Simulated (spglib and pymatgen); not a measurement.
An unreduced description of a crystal follows.

```yaml
crystal:
  lattice:
    - [-3.77687, -4.59787, 0.41103]
    - [8.05964, 12.18494, 6.73326]
    - [-2.99001, -2.35309, -4.59314]
  atoms:
    - { symbol: Dy, position: [0.41491, 0.43824, 0.50973] }
    - { symbol: Ge, position: [0.03412, 0.43824, 0.12894] }
    - { symbol: Mn, position: [0.67141, 0.93824, 0.26623] }
    - { symbol: Mn, position: [0.17141, 0.93824, 0.76623] }
    - { symbol: Si, position: [0.79504, 0.43824, 0.88986] }
```

Problem. What is the symmetry of this crystal? Give space group, standard cell and sites.

Solution. Tetragonal, point group 4mm, Pearson symbol tI10; the primitive cell holds 5 atoms. Sites, in one of the equivalent choices of origin:

Space group I4mm (No. 107); a = 3.918 Å, b = 3.918 Å, c = 10.564 Å, α = 90.00°, β = 90.00°, γ = 90.00°

| atom | site | symmetry | x | y | z |
|---|---|---|---|---|---|
| Dy | 2a | 4mm | 0.0000 | 0.0000 | 0.9975 |
| Mn | 4b | 2mm. | 0.0000 | 0.5000 | 0.2540 |
| Si | 2a | 4mm | 0.0000 | 0.0000 | 0.3777 |
| Ge | 2a | 4mm | 0.0000 | 0.0000 | 0.6167 |

Structure: Materials Project mp-1225693, relaxed with DFT. Analysis: spglib and pymatgen, 0.01 Å.
